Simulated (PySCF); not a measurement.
Gas-phase reaction: 4 SiOCl2 ⇌ Si2O2 + 2 SiCl4 + O2

Method: PySCF energies plus ideal-gas RRHO corrections (1 bar). † marks an energy on the PBE0/def2-TZVP geometry and frequencies; other levels use their own. MP2 freezes the core. 6-31G* has spherical d functions here. Open shells (unrestricted): O2 (multiplicity 3); the rest are closed-shell singlets. B3LYP is the form with VWN-RPA correlation. SiOCl2, Si2O2: computed as isolated molecules; such fragments, hydroxides, amides, oligomers or adducts are transient or little studied in the gas. MP2 isn't extrapolated to the basis-set limit; its ΔH°(298 K) is 52.5 kJ in def2-SVP and 138.5 kJ in def2-TZVPP. The harmonic model lacks anharmonicity and excited electronic states, which grow with temperature; levels with a mode under 35 cm⁻¹ are left out.

ΔH° and ΔS° at 298 K: B3LYP/6-31G* 32 kJ, -69 J/K; B3LYP/def2-TZVP† 96 kJ, -67 J/K; BLYP/def2-TZVP† 142 kJ, -67 J/K; HF/def2-TZVP† -57 kJ, -67 J/K; MP2/def2-TZVPP† 138 kJ, -67 J/K.

Problem. With the heat capacities included, give log10 K (1 bar) at 600, 800, 1200, 1400, 2000 K from B3LYP/6-31G*, B3LYP/def2-TZVP†, BLYP/def2-TZVP†, HF/def2-TZVP†, MP2/def2-TZVPP†.

Solution. 
| T (K) | B3LYP/6-31G* | B3LYP/def2-TZVP† | BLYP/def2-TZVP† | HF/def2-TZVP† | MP2/def2-TZVPP† |
|---|---|---|---|---|---|
| 600 | -6.3 | -11.8 | -15.8 | 1.6 | -15.5 |
| 800 | -5.5 | -9.6 | -12.6 | 0.4 | -12.4 |
| 1200 | -4.7 | -7.4 | -9.4 | -0.7 | -9.3 |
| 1400 | -4.5 | -6.8 | -8.5 | -1.0 | -8.4 |
| 2000 | -4.0 | -5.6 | -6.8 | -1.6 | -6.7 |
